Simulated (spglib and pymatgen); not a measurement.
## Na2CoNiF7: a form to analyse

Given:

```yaml
crystal:
  lattice:
    - [-3.68273, 5.19348, 3.68731]
    - [3.68273, -5.19348, 3.68731]
    - [3.68273, 5.19348, -3.68731]
  atoms:
    - { symbol: Na, position: [0.50000, 0.00000, 0.50000] }
    - { symbol: Na, position: [0.00000, 0.00000, 0.00000] }
    - { symbol: Na, position: [0.50000, 0.50000, 0.50000] }
    - { symbol: Na, position: [0.50000, 0.00000, 0.00000] }
    - { symbol: Co, position: [0.00000, 0.00000, 0.50000] }
    - { symbol: Co, position: [0.00000, 0.50000, 0.00000] }
    - { symbol: Ni, position: [0.00000, 0.50000, 0.50000] }
    - { symbol: Ni, position: [0.50000, 0.50000, 0.00000] }
    - { symbol: F, position: [0.33201, 0.73275, 0.59926] }
    - { symbol: F, position: [0.66799, 0.26725, 0.40074] }
    - { symbol: F, position: [0.63349, 0.73275, 0.90074] }
    - { symbol: F, position: [0.36651, 0.26725, 0.09926] }
    - { symbol: F, position: [0.04693, 0.63738, 0.82987] }
    - { symbol: F, position: [0.95307, 0.36262, 0.17013] }
    - { symbol: F, position: [0.30751, 0.21706, 0.67013] }
    - { symbol: F, position: [0.69249, 0.78294, 0.32987] }
    - { symbol: F, position: [0.95307, 0.78294, 0.59045] }
    - { symbol: F, position: [0.04693, 0.21706, 0.40955] }
    - { symbol: F, position: [0.69249, 0.36262, 0.90955] }
    - { symbol: F, position: [0.30751, 0.63738, 0.09045] }
    - { symbol: F, position: [0.08996, 0.83996, 0.25000] }
    - { symbol: F, position: [0.91004, 0.16004, 0.75000] }
```

### Question
Find the space group, the conventional cell and the occupied Wyckoff positions.

### Answer
Orthorhombic, point group mmm, Pearson symbol oI44; the primitive cell holds 22 atoms. Sites, in one of the equivalent choices of origin:

Space group Imma (No. 74); a = 7.365 Å, b = 10.387 Å, c = 7.375 Å, α = β = γ = 90.00°

```csv
atom,site,symmetry,x,y,z
Na,4a,2/m..,0.0000,0.0000,0.0000
Na,4c,.2/m.,0.2500,0.2500,0.2500
Co,4d,.2/m.,0.2500,0.2500,0.7500
Ni,4b,2/m..,0.0000,0.0000,0.5000
F,8h,m..,0.0000,0.0993,0.2672
F,16j,1,0.2102,0.1197,0.5728
F,4e,mm2,0.0000,0.7500,0.1600
```

Coordinates from mp-1210483 of the Materials Project (computed, not measured). (spglib and pymatgen; tolerance 0.01 Å.)
